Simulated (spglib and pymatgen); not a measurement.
Total pair distribution g(r) of the ideal crystal, all pairs weighted alike, broadened by a Gaussian of σ = 0.08 Å:

(r (Å), g(r)): (2.6, 0.00); (2.7, 0.18); (2.8, 2.55); (2.9, 8.58); (3.0, 7.04); (3.1, 1.48); (3.2, 0.08); (3.3, 0.00); (3.4, 0.00); (3.5, 0.00); (3.6, 0.00); (3.7, 0.00); (3.8, 0.00); (3.9, 0.02); (4.0, 0.41); (4.1, 1.87); (4.2, 2.08); (4.3, 0.55); (4.4, 0.03); (4.5, 0.00); (4.6, 0.10); (4.7, 0.51); (4.8, 0.54); (4.9, 0.32); (5.0, 2.08); (5.1, 4.78); (5.2, 2.51); (5.3, 0.30); (5.4, 0.15); (5.5, 1.31); (5.6, 2.68); (5.7, 1.26); (5.8, 0.60); (5.9, 1.22); (6.0, 0.65)

### Question
Which structure gives this pair distribution?
A. TiC, Fm-3m (No. 225), a = b = c = 4.3314 Å, α = β = γ = 90.00°
B. TiS2, C2/m (No. 12), a = 5.9357 Å, b = 3.4270 Å, c = 11.2459 Å, α = γ = 90.00°, β = 95.54°
C. SnSe, Fm-3m (No. 225), a = b = c = 6.0209 Å, α = β = γ = 90.00°
D. Ti3Sn, P6₃/mmc (No. 194), a = b = 5.9122 Å, c = 4.7562 Å, α = β = 90.00°, γ = 120.00°

### Answer
D, Ti3Sn, P6₃/mmc (No. 194), a = b = 5.9122 Å, c = 4.7562 Å, α = β = 90.00°, γ = 120.00°

Other candidates: TiS2, DFT-relaxed, Materials Project mp-1062030; SnSe, DFT-relaxed, Materials Project mp-2693; TiC, DFT-relaxed, Materials Project mp-631.

Structure: Materials Project mp-21030, relaxed with DFT. By spglib and pymatgen, symprec 0.01 Å.
